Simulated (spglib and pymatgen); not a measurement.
**CeB2Rh2C in I4/mmm**

```cif
data_C2B4Ce2Rh4
_chemical_formula_sum 'Ce2 B4 Rh4 C2'
_space_group_name_H-M_alt 'I4/mmm'
_space_group_IT_number 139
_space_group_name_Hall '-I 4 2'
_cell_length_a 3.86111
_cell_length_b 3.86111
_cell_length_c 10.20667
_cell_angle_alpha 90.000
_cell_angle_beta 90.000
_cell_angle_gamma 90.000
loop_
_atom_site_label
_atom_site_type_symbol
_atom_site_symmetry_multiplicity
_atom_site_Wyckoff_symbol
_atom_site_fract_x
_atom_site_fract_y
_atom_site_fract_z
_atom_site_occupancy
Ce1 Ce 2 a 0.00000 0.00000 0.00000 1
B1 B 4 e 0.00000 0.00000 0.35258 1
Rh1 Rh 4 d 0.00000 0.50000 0.25000 1
C1 C 2 b 0.00000 0.00000 0.50000 1
```

Task: Decompose the zone-centre vibrations into irreducible representations and say which are IR or Raman active.

Result: Point group 4/mmm, 6 atoms in the primitive cell, 18 modes. Γ = A1g + B1g + 2Eg + 4A2u + 4Eu. Acoustic: A2u + Eu. IR active: 3A2u + 3Eu. Raman active: A1g + B1g + 2Eg. Silent: none. (Labels as in phonopy's character tables, standard setting.)

Coordinates from mp-6191 of the Materials Project (computed, not measured). (spglib and pymatgen; tolerance 0.01 Å.)
